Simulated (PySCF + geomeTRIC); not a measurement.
These are B3LYP-D3(BJ)/def2-TZVP in PySCF + geomeTRIC values and carry that method's errors. fastk is a local helper that only speeds up exchange builds. No frequencies were computed at this level.

```python
import json, numpy as np
from pyscf import gto, dft
from fastk import lowrank_exchange
atoms = """
C     -1.472365    -0.132818    -0.199186
O     -0.137334    -0.264077    -0.680261
C      0.822085     0.090978     0.154545
O      0.709420     0.509673     1.267145
S      2.384209    -0.157006    -0.654800
H     -1.681817     0.907684     0.055134
H     -2.114010    -0.466345    -1.010100
H     -1.617383    -0.752945     0.687150
H      3.107195     0.264858     0.380375
"""
def scf(charge, spin, dm0=None):
    mol = gto.M(atom=atoms, basis='def2-tzvp', ecp={}, charge=charge, spin=spin, verbose=3, max_memory=5040)
    mf = dft.KS(mol, xc='b3lyp').density_fit(auxbasis="def2-universal-jkfit")
    mf.disp = 'd3bj'
    mf.grids.level = 3
    mf.conv_tol = 1e-8
    mf.max_cycle = 60
    mf.kernel(dm0)
    if not mf.converged:
        mf = mf.newton().run(mf.mo_coeff, mf.mo_occ).undo_soscf()
    return mf
mf = scf(0, 0)
from pyscf.geomopt.geometric_solver import kernel as optimize
path = []
done, mol = optimize(mf, maxsteps=80, assert_convergence=False, callback=lambda env: path.append((env["energy"], bool(env["g_scanner"].converged))))
res = dict(converged=bool(done and path[-1][1]), energy=path[-1][0], path=[e for e, c in path], xyz=mol.atom_coords(unit="Angstrom").tolist(), nao=mol.nao)
json.dump(res, open("result.json", "w"))
```

Output:

```
converged SCF energy = -627.404022595591
Geometry optimization cycle 1
converged SCF energy = -627.404022595095
cycle 1: E = -627.404022595  dE = -627.404  norm(grad) = 0.0300971
Geometry optimization cycle 2
converged SCF energy = -627.403098614093
cycle 2: E = -627.403098614  dE = 0.000923981  norm(grad) = 0.0333099
Geometry optimization cycle 3
converged SCF energy = -627.40476438391
cycle 3: E = -627.404764384  dE = -0.00166577  norm(grad) = 0.0131828
Geometry optimization cycle 4
converged SCF energy = -627.40498413948
cycle 4: E = -627.404984139  dE = -0.000219756  norm(grad) = 0.00325125
Geometry optimization cycle 5
converged SCF energy = -627.404992159031
cycle 5: E = -627.404992159  dE = -8.01955e-06  norm(grad) = 0.0011933
Geometry optimization cycle 6
converged SCF energy = -627.404993180311
cycle 6: E = -627.40499318  dE = -1.02128e-06  norm(grad) = 0.000379417
Geometry optimization cycle 7
converged SCF energy = -627.404993218661
cycle 7: E = -627.404993219  dE = -3.83502e-08  norm(grad) = 0.000278637
<class 'geometric.internal.Distance'> : 8
<class 'geometric.internal.Angle'> : 10
<class 'geometric.internal.OutOfPlane'> : 1
<class 'geometric.internal.Dihedral'> : 7
<class 'geometric.internal.TranslationX'> : 1
<class 'geometric.internal.TranslationY'> : 1
<class 'geometric.internal.TranslationZ'> : 1
<class 'geometric.internal.RotationA'> : 1
<class 'geometric.internal.RotationB'> : 1
<class 'geometric.internal.RotationC'> : 1
Step    0 : Gradient = 1.003e-02/1.821e-02 (rms/max) Energy = -627.4040225951
Step    1 : Displace = 4.995e-02/1.077e-01 (rms/max) Trust = 1.000e-01 (=) Grad = 1.110e-02/2.018e-02 (rms/max) E (change) = -627.4030986141 (+9.240e-04) Quality = -0.600
Step    2 : Displace = 2.549e-02/5.910e-02 (rms/max) Trust = 2.497e-02 (-) Grad = 4.394e-03/8.364e-03 (rms/max) E (change) = -627.4047643839 (-1.666e-03) Quality = 0.953
Step    3 : Displace = 9.167e-03/1.594e-02 (rms/max) Trust = 3.532e-02 (+) Grad = 1.084e-03/2.345e-03 (rms/max) E (change) = -627.4049841395 (-2.198e-04) Quality = 1.036
Step    4 : Displace = 3.358e-03/5.387e-03 (rms/max) Trust = 4.995e-02 (+) Grad = 3.978e-04/8.484e-04 (rms/max) E (change) = -627.4049921590 (-8.020e-06) Quality = 0.951
Step    5 : Displace = 8.388e-04/1.488e-03 (rms/max) Trust = 7.063e-02 (+) Grad = 1.265e-04/2.775e-04 (rms/max) E (change) = -627.4049931803 (-1.021e-06) Quality = 1.097
Step    6 : Displace = 8.802e-04/1.300e-03 (rms/max) Trust = 9.989e-02 (+) Grad = 9.288e-05/2.176e-04 (rms/max) E (change) = -627.4049932187 (-3.835e-08) Quality = 0.125
Converged! =D
```

Cost: around 4 core-minutes (rough).
